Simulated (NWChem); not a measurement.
Species: C$_{2}$H$_{6}$AlN; SMILES of its parts CC#N.[AlH3]

```xyz
10

Al     1.8781     0.1013     0.6899
H      2.3169    -1.4392     0.6117
H      2.5366     1.1145    -0.3648
H      1.4802     0.6854     2.1296
C     -2.3606    -0.2425    -1.1576
C     -1.0383    -0.1354    -0.5827
N      0.0147    -0.0501    -0.1245
H     -2.6057    -1.3000    -1.3323
H     -2.3954     0.2990    -2.1138
H     -3.1010     0.1909    -0.4701
```
Atoms are numbered in this order, from 1.

All runs: NWChem. Pople sets run with spherical d functions. Structure relaxed at the PBE0/def2-SVP level. B3LYP is NWChem's, with the RPA form of VWN correlation. Atomic charges in e: unrestrained fits to the electrostatic potential beside Mulliken populations; buried atoms are poorly determined by the fit.

For level Hartree-Fock/6-31G*:

```
Property     Result
-----------  ------
Mulliken C5   -0.57
Mulliken C6    0.43
Mulliken N7   -0.46
```

How do the values read with level B3LYP/def2-SVP instead?


- Mulliken C5: 0.07
- Mulliken C6: -0.19
- Mulliken N7: 0.07
